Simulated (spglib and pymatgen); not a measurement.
**SmCu₄Ag in F-43m**

```cif
data_Ag4Cu16Sm4
_chemical_formula_sum 'Sm4 Cu16 Ag4'
_space_group_name_H-M_alt 'F-43m'
_space_group_IT_number 216
_space_group_name_Hall 'F -4 2 3'
_cell_length_a 7.13666
_cell_length_b 7.13666
_cell_length_c 7.13666
_cell_angle_alpha 90.000
_cell_angle_beta 90.000
_cell_angle_gamma 90.000
loop_
_atom_site_label
_atom_site_type_symbol
_atom_site_symmetry_multiplicity
_atom_site_Wyckoff_symbol
_atom_site_fract_x
_atom_site_fract_y
_atom_site_fract_z
_atom_site_occupancy
Sm1 Sm 4 a 0.00000 0.00000 0.00000 1
Cu1 Cu 16 e 0.37645 0.37645 0.37645 1
Ag1 Ag 4 d 0.75000 0.75000 0.75000 1
```

**Question.** How many optical modes are there at Γ, of which symmetry, and which show in IR and Raman spectra?

**Answer.** Point group -43m, 6 atoms in the primitive cell, 18 modes. Γ = A1 + E + T1 + 4T2. Acoustic: T2. IR active: 3T2. Raman active: A1 + E + 3T2. Silent: T1. (Labels as in phonopy's character tables, standard setting.)

Structure: Materials Project mp-867863, relaxed with DFT. Worked out with spglib and pymatgen to 0.01 Å.
